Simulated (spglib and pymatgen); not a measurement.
This cell was written in a non-standard basis with a shifted origin.

```yaml
crystal:
  lattice:
    - [0.00000, 2.84490, -4.45914]
    - [-2.46376, -1.42245, -4.45914]
    - [-2.46376, 1.42245, 4.45914]
  atoms:
    - { symbol: Cr, position: [0.61591, 0.78226, 0.47703] }
    - { symbol: F, position: [0.84936, 0.41179, 0.57870] }
    - { symbol: F, position: [0.71758, 0.54881, 0.10656] }
    - { symbol: F, position: [0.51424, 0.01571, 0.84750] }
    - { symbol: F, position: [0.38246, 0.15273, 0.37536] }
    - { symbol: F, position: [0.24544, 0.68059, 0.24358] }
    - { symbol: F, position: [0.98638, 0.88393, 0.71048] }
    - { symbol: Zn, position: [0.11591, 0.28226, 0.97703] }
```

Determine the space group and list the independent atoms.

Trigonal, point group -3, Pearson symbol hR8; the primitive cell holds 8 atoms. Sites, in one of the equivalent choices of origin:

Space group R-3, hexagonal axes (No. 148); a = 4.928 Å, b = 4.928 Å, c = 13.377 Å, α = 90.00°, β = 90.00°, γ = 120.00°

| atom | site | symmetry | x | y | z |
|---|---|---|---|---|---|
| Zn | 3a | -3. | 0.0000 | 0.0000 | 0.0000 |
| Cr | 3b | -3. | 0.0000 | 0.0000 | 0.5000 |
| F | 18f | 1 | 0.0203 | 0.3758 | 0.2462 |

The structure is the DFT-relaxed one (GGA, GGA+U or r2SCAN) of Materials Project entry mp-35311. Worked out with spglib and pymatgen to 0.01 Å.
